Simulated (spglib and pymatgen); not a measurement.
Fe(RhSe2)2 structure problem

Space group C2/m (No. 12); a = 12.5178 Å, b = 3.7397 Å, c = 6.4822 Å, α = 90.00°, β = 120.58°, γ = 90.00°

| atom | site | symmetry | x | y | z |
|---|---|---|---|---|---|
| Fe | 2a | 2/m | 0.0000 | 0.0000 | 0.0000 |
| Rh | 4i | m | 0.2627 | 0.0000 | 0.2801 |
| Se | 4i | m | 0.3665 | 0.0000 | 0.0247 |
| Se | 4i | m | 0.1188 | 0.0000 | 0.4458 |

Task: List the spots of the zero-order Laue zone for the beam along [210].

Result: one of each Friedel pair, out to 0.72 1/Å (kinematic intensities, thin crystal, no double diffraction; above 0.5 % of the strongest):

| hkl | g (1/Å) | d (Å) | I (%) |
|---|---|---|---|
| 001 | 0.179 | 5.581 | 9.1 |
| 002 | 0.358 | 2.790 | 63 |
| 003 | 0.538 | 1.860 | 72 |
| 004 | 0.717 | 1.395 | 100 |

The structure is the DFT-relaxed one (GGA, GGA+U or r2SCAN) of Materials Project entry mp-1078162. By spglib and pymatgen, symprec 0.01 Å.
